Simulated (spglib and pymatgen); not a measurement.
The cell below is in an arbitrary setting: basis, origin, orientation and order of atoms are not standard.

```
CELL_PARAMETERS angstrom
     -4.60819    10.93776     0.15777
      8.90134    -2.43282     3.13083
      6.85407    -9.26522    -2.84119
ATOMIC_POSITIONS crystal
  In 0.97519 0.68175 0.83503
  In 0.26250 0.76931 0.46016
  In 0.62019 0.30019 0.57159
  In 0.68788 0.59419 0.20990
  In 0.33019 0.06331 0.09847
  K  0.47519 0.18175 0.83503
  S  0.81060 0.53524 0.14613
  S  0.56069 0.63497 0.29631
  S  0.21321 0.35984 0.91892
  S  0.73717 0.00366 0.75114
  S  0.04404 0.32785 0.12008
  S  0.13978 0.82826 0.52393
  S  0.38969 0.72853 0.37375
  S  0.90634 0.03565 0.54998
```

Question: Determine the space group and list the independent atoms.

Answer: Monoclinic, point group 2/m, Pearson symbol mS28; the primitive cell holds 14 atoms. Sites, in one of the equivalent choices of origin:

Space group C2/m (No. 12); a = 19.099 Å, b = 3.878 Å, c = 9.303 Å, α = 90.00°, β = 103.21°, γ = 90.00°

| atom | site | symmetry | x | y | z |
|---|---|---|---|---|---|
| K | 2d | 2/m | 0.0000 | 0.5000 | 0.5000 |
| In | 4i | m | 0.2873 | 0.0000 | 0.6622 |
| In | 4i | m | 0.3550 | 0.0000 | 0.0916 |
| In | 2a | 2/m | 0.0000 | 0.0000 | 0.0000 |
| S | 4i | m | 0.1646 | 0.0000 | 0.4757 |
| S | 4i | m | 0.0688 | 0.0000 | 0.7838 |
| S | 4i | m | 0.0855 | 0.5000 | 0.1242 |
| S | 4i | m | 0.2380 | 0.0000 | 0.1541 |

Structure: Materials Project mp-22199, relaxed with DFT. Analysis: spglib and pymatgen, 0.01 Å.
